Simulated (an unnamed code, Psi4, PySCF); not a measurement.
Two rigid molecules brought together: CH2O ··· Na+ (SMILES C=O and [Na+]) (charge +1), singlet. Monomers: optimised at B3LYP-D3(BJ) (def2-TZVP), held rigid. Orientation: lowest of the rigid-body minima from ten starts at GFN2-xTB (searched outside a hard wall at short contacts). R is the distance of the centres of mass, along which the second monomer moves. The shortest distances reach bonding range, where SAPT0 and rigid monomers are unreliable.

- RKS-B3LYP/LANL2DZ = PySCF 2.14.0 with restricted B3LYP/LANL2DZ, with its core potentials past Ne, no counterpoise correction
- SAPT0/jun-cc-pVDZ, all electrons correlated (Psi4)
- PBE-D3(BJ)/def2-TZVP, counterpoise-corrected (Psi4)
- CCSD(T)/aug-cc-pVTZ = unnamed code with CCSD(T) on RHF/aug-cc-pVTZ, frozen orbitals C 1 H 0 Na 1 O 1, counterpoise-corrected

Interaction energies in kJ/mol:

| R / Å | RKS-B3LYP/LANL2DZ | SAPT0/jun-cc-pVDZ | PBE-D3(BJ)/def2-TZVP |
|---|---|---|---|
| 2.72 | -121.67 | -114.52 | -102.09 |
| 2.84 | -121.48 | -114.50 | -102.72 |
| 3.06 | -112.09 | -105.75 | -95.18 |
| 3.41 | -91.45 | -86.67 | -78.79 |
| 3.67 | -77.56 | -73.98 | -66.82 |
| 4.16 | -57.37 | -55.83 | -48.78 |
| 4.86 | -39.35 | -39.48 | -32.82 |
| 5.97 | -24.68 | -25.30 | -19.98 |
| 7.20 | -16.12 | -17.03 | -13.11 |

**Question.** What does CCSD(T)/aug-cc-pVTZ give at the same points?

**Answer.** 2.72: -97.32; 2.84: -98.98; 3.06: -92.54; 3.41: -75.71; 3.67: -64.18; 4.16: -47.74; 4.86: -33.19; 5.97: -20.96; 7.20: -14.00 (kJ/mol).
